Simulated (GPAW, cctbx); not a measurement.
# Bonding in HfSc3N4 as X-rays see it

Question: by how much does bonding change the structure factors of HfSc3N4?

The cell is our own: ordered rocksalt alloy in the eight-atom cube, 1 of 4 Sc sites given to Hf. All numbers below are calculated.

**1. Relax the structure**

The density hangs on the geometry, so cell and atoms are relaxed first, with the symmetry held. The cutoff is set higher than for the density because stress converges slowly with plane waves.

Settings: GPAW 26.7.0, PBE, 900 eV, 5×5×5 k-points, Fermi–Dirac width 0.1 eV, BFGS to 0.02 eV/Å.

```text
cell
1.0
     4.525000000    0.000000000    0.000000000
     0.000000000    4.525000000    0.000000000
     0.000000000    0.000000000    4.525000000
Hf N Sc
1 4 3
Direct
0.000000000 0.000000000 0.000000000
0.500000000 0.000000000 0.000000000
0.500000000 0.500000000 0.500000000
0.000000000 0.000000000 0.500000000
0.000000000 0.500000000 0.000000000
0.000000000 0.500000000 0.500000000
0.500000000 0.000000000 0.500000000
0.500000000 0.500000000 0.000000000
```

```console
$ OMP_NUM_THREADS=1 mpirun -n 4 gpaw python run.py > gpaw.log
```

```text
BFGS:    0      -70.724132        0.139853
BFGS:    1      -70.724863        0.127955
BFGS:    2      -70.728490        0.001702
cell  4.5117 4.5117 4.5117  90.00 90.00 90.00
volume 91.840 A^3, largest force 0.000 eV/A, largest stress 0.02 GPa
```

After 2 steps the volume has changed by -0.9 % and the energy by -0.004 eV; the largest stress left is 0.02 GPa. It took 40 s on 4 cores of AMD EPYC 9R14 (Zen 4) (shared host), peak memory 1 GiB.

Relaxed structure: Pm-3m (no. 221), a = 4.5117 Å, b = 4.5117 Å, c = 4.5117 Å, α = 90.00°, β = 90.00°, γ = 90.00°.

| atom | mult. | x | y | z |
| --- | --- | --- | --- | --- |
| Hf1 | 1 | 0 | 0 | 0 |
| Sc1 | 3 | 0 | 1/2 | 1/2 |
| N1 | 3 | 1/2 | 0 | 0 |
| N2 | 1 | 1/2 | 1/2 | 1/2 |

**2. The all-electron density**

X-rays see the whole electron density, so the PAW density is rebuilt with its core regions. Subtracting spherical free atoms from the same code cancels the cores and leaves the deformation density Δρ, the part due to bonding.

Settings: PBE, 600 eV, 7×7×7 k-points, Fermi–Dirac width 0.1 eV; primitive cell of 8 atoms.

```console
$ OMP_NUM_THREADS=1 mpirun -n 4 gpaw python run.py > gpaw.log
```

```text
|iter:   1|       0s |  -77.943097 | +0.59 |       |
|iter:   2|       1s |  -75.505475 | -0.21 | -0.85 |
|iter:   3|       2s |  -69.989003 | +0.51 | -0.92 |
...
|iter:  35|      24s |  -70.123458c| -7.13 | -6.83c|
|iter:  36|      25s |  -70.123458c| -7.33 | -7.02c|
|iter:  37|      26s |  -70.123458c| -7.49c| -7.23c|
```

```text
grid (54, 54, 54)  electrons 163.000  moved by bonding 2.136 e
deformation density beyond 0.5 A of the nuclei: max 0.138, min -0.100 e/A^3
atom        x       y       z   Voronoi charge  moment
Hf1    0.0000  0.0000  0.0000      0.585       0.00
Sc2    0.0000  0.5000  0.5000      0.390       0.00
Sc3    0.5000  0.0000  0.5000      0.390       0.00
Sc4    0.5000  0.5000  0.0000      0.390       0.00
N 5    0.5000  0.0000  0.0000     -0.429       0.00
N 6    0.5000  0.5000  0.5000     -0.468       0.00
N 7    0.0000  0.0000  0.5000     -0.429       0.00
N 8    0.0000  0.5000  0.0000     -0.429       0.00
mean inner potential of superposed free atoms 25.341 V
total magnetic moment 0.000 muB
```

Deformation density in a plane through the shortest contact of the Hf atom at the origin, in 0.01 e/Å³ (clipped at ±99); x from -1.6 to 3.9 Å, y from 2.4 down to -2.4 Å:

```text
  3   2  10  12   .   .  12   9   0   4   .   .   4   0   6  11
  1   1   9  11   .   .  11   8   0   2   .   .   2  -1   6  11
 -5  -2   4  11  13  13  10   2  -3  -5   2   3  -4  -4   1   8
 -1  -3  -2   1   4   4   0  -2  -3  -1   2   2   0  -2  -3  -1
  5  -1  -7  -8  -2  -3  -8  -6   0   7  10  11   8   1  -4  -8
 11   3  -6  -2   .  -3  -3  -5   6  11  10   .  12   8  -3  -5
 14   6  -2   0   .   .   2  -3   9  14   .   .  13  11  -2   1
 11   3  -6  -2   .  -3  -3  -5   6  11  10   .  12   8  -3  -5
  5  -1  -7  -8  -2  -3  -8  -6   0   7  10  11   8   1  -4  -8
 -1  -3  -2   1   4   4   0  -2  -3  -1   2   2   0  -2  -3  -1
 -5  -2   4  11  13  13  10   2  -3  -5   2   3  -4  -4   1   8
  1   1   9  11   .   .  11   8   0   2   .   .   2  -1   6  11
  3   2  10  12   .   .  12   9   0   4   .   .   4   0   6  11
```

Atoms in or within 0.15 Å of the plane: Hf (0.0, 0.0), Sc (2.3, 2.3), Sc (2.3, -2.3), N (2.3, 0.0), N (0.0, 2.3), N (0.0, -2.3) Å. Dots mark points within about 0.45 Å of a nucleus; large values next to them are atomic features.

N gains most (-0.44 e) and Hf loses most (+0.58 e), in averages over each element's sites, as electronegativity suggests. Such charges fall far short of formal ones, since overlapping free atoms already put density on their neighbours. Along the shortest contact from the Hf atom at the map's origin, Hf–N at 2.26 Å, Δρ is +0.02 e/Å³ at the midpoint and highest, +0.14, 1.65 Å from Hf (points within 0.5 Å of a nucleus left out): little sits at the middle, as in a polar contact, whose build-up shifts to the more electronegative atom. At the midpoints of other shortest contacts it is +0.05 (Sc–N, 2.26 Å) and -0.03 (Hf–Sc, 3.19 Å) e/Å³. Point values carry grid noise of about 0.01 e/Å³. The run needed 37 iterations, 34 s.

**3. Structure factors**

The Fourier components of Δρ, added to those of the free atoms, give the static X-ray structure factors; the Mott–Bethe relation turns them into the Fourier components V of the potential that fast electrons feel.

```text
static structure factors of the conventional cell: F in electrons, V (Mott-Bethe) in volts
   h  k  l      d  |F| table  |F| free   |F| DFT   change   |V| free  |V| DFT  change %
   0  1  0  4.5117    49.071    49.037    48.894   -0.143     1.995    2.140      7.3
   0  1  1  3.1903    47.394    47.393    47.336   -0.057     1.832    1.861      1.6
   1  1  1  2.6048    88.761    88.686    87.238   -1.448     6.202    6.692      7.9
   0  2  0  2.2559   119.833   119.596   120.541    0.945    11.024   10.784     -2.2
   0  2  1  2.0177    43.823    43.714    43.736    0.022     1.480    1.476     -0.3
   1  2  1  1.8419    42.854    42.729    42.746    0.017     1.400    1.397     -0.2
   0  2  2  1.5951   101.796   101.691   101.665   -0.026     7.786    7.789      0.0
   1  2  2  1.5039    40.294    40.178    40.224    0.047     1.222    1.216     -0.4
   0  3  0  1.5039    40.294    40.178    40.294    0.116     1.222    1.209     -1.1
   0  3  1  1.4267    39.536    39.428    39.479    0.051     1.176    1.170     -0.4
   1  3  1  1.3603    71.836    71.775    72.031    0.256     3.253    3.230     -0.7
   2  2  2  1.3024    90.276    90.280    90.010   -0.270     6.157    6.179      0.4
   0  3  2  1.2513    37.488    37.398    37.438    0.040     1.063    1.060     -0.3
   1  3  2  1.2058    36.870    36.783    36.801    0.018     1.032    1.030     -0.1
```

The largest X-ray change is -1.45 e on 111, 1.6 % of |F|. For electrons V goes as (Z − F)/g², so a change of F counts against Z − F, which is small at low angle and wherever the atoms' terms cancel: |V| of 111 moves by +7.9 % (6.20 to 6.69 V) against -1.6 % in |F|. The tabulated Hartree–Fock atoms differ from the free DFT atoms by up to 0.24 e, so the choice of reference atom matters too.

**4. Answer**

Bonding moves 2.14 e in the primitive cell of HfSc3N4 and changes the structure factors of the conventional cell in the table above by at most 1.45 e (111, 1.6 %). The shortest bond, Hf–N, has Δρ = +0.02 e/Å³ at its midpoint, low for a shared bond; with the charge transfer this is a polar contact. Limits: static density, frozen cores, no spin–orbit coupling.

[Outputs are excerpts: Python notices, other lines and further rows are left out; steps that failed or that the build refused (PBEsol, TPSS) are not shown.]

[Logs are printed without paths, hosts, clocks, repeated set-up lines and the standing remarks that a program may print on its own settings, such as how far it seeks lower states.]
